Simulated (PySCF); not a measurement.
Gas-phase reaction: GaBr + 2 Cl2 ⇌ GaCl3 + BrCl

Computed with PySCF and rigid-rotor harmonic-oscillator thermochemistry at 1 bar. † marks an energy on the PBE0/def2-TZVP geometry and frequencies; other levels use their own. All species are closed-shell singlets. B3LYP is the form with VWN-RPA correlation. Br, Ga: all electrons, no relativistic terms. The harmonic model lacks anharmonicity and excited electronic states, which grow with temperature; levels with a mode under 35 cm⁻¹ are left out.

ΔH° and ΔS° at 298 K: B3LYP/def2-TZVP† -371 kJ, -132 J/K; BLYP/def2-TZVP† -341 kJ, -132 J/K; PBE/def2-SVP -409 kJ, -132 J/K; PBE0/def2-QZVP† -401 kJ, -132 J/K; PBE0/def2-SVP† -442 kJ, -132 J/K.

With the heat capacities included, give log10 K (1 bar) at 800, 1000, 1400, 1600, 2000 K from B3LYP/def2-TZVP†, BLYP/def2-TZVP†, PBE/def2-SVP, PBE0/def2-QZVP†, PBE0/def2-SVP†.


```
T (K)  B3LYP/def2-TZVP†  BLYP/def2-TZVP†  PBE/def2-SVP  PBE0/def2-QZVP†  PBE0/def2-SVP†
-----  ----------------  ---------------  ------------  ---------------  --------------
800                17.4             15.5          20.0             19.4            22.1
1000               12.7             11.1          14.7             14.2            16.4
1400                7.2              6.1           8.7              8.4             9.9
1600                5.6              4.6           6.8              6.5             7.9
2000                3.2              2.4           4.2              4.0             5.1
```
